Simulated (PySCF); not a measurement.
Gas-phase reaction: InBr + 2 BrF = InBr₃ + F₂

Computed with PySCF and rigid-rotor harmonic-oscillator thermochemistry at 1 bar. † marks an energy on the PBE0/def2-TZVP geometry and frequencies. All species are closed-shell singlets. B3LYP is the form with VWN-RPA correlation. In: scalar-relativistic def2 core potential, no spin-orbit coupling. Br: all electrons, no relativistic terms. The harmonic model lacks anharmonicity and excited electronic states, which grow with temperature; levels with a mode under 35 cm⁻¹ are left out. Soft modes under 120 cm⁻¹ make the harmonic entropy rough for InBr₃.

ΔH° and ΔS° at 298 K: B3LYP/def2-TZVP† -65 kJ, -140 J/K; HF/def2-TZVP† -116 kJ, -140 J/K; M06-2X/def2-TZVP† -126 kJ, -140 J/K.

Problem. With the heat capacities included, give log10 K (1 bar) at 500, 800, 1000, 2000, 2500 K from B3LYP/def2-TZVP†, HF/def2-TZVP†, M06-2X/def2-TZVP†.

Solution. 
| T (K) | B3LYP/def2-TZVP† | HF/def2-TZVP† | M06-2X/def2-TZVP† |
|---|---|---|---|
| 500 | -0.5 | 4.9 | 5.8 |
| 800 | -3.0 | 0.4 | 1.0 |
| 1000 | -3.7 | -1.0 | -0.6 |
| 2000 | -5.2 | -3.9 | -3.6 |
| 2500 | -5.5 | -4.4 | -4.2 |
